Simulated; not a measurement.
Input:

Input for the program:
```yaml
crystal:
  periodic: [false, false, false]
  atoms:
    - {symbol: C, position_ang: [0.14479240, 0.81347501, 0.00506607]}
    - {symbol: C, position_ang: [-0.21102034, -0.50155786, -0.00900995]}
    - {symbol: O, position_ang: [0.66854112, 1.84834718, 0.01598747]}
    - {symbol: O, position_ang: [-1.29245055, -1.08250871, -0.01823325]}
    - {symbol: H, position_ang: [0.75907525, -1.05973718, -0.01101063]}
basis:
  gaussian:
    orbitals: def2-TZVP
hamiltonian:
  xc: b3lyp
  dispersion: d3bj
magnetization: {spin_polarized: true, initial_magnetization: 1}
relax: {f_tol: 0.002, max_steps: 150}
```

Task: Which total energy does the run end on?

Result: -227.28355 Eh (B3LYP-D3(BJ)/def2-TZVP). The basis has 130 functions.

It need not be the lowest isomer of its formula.
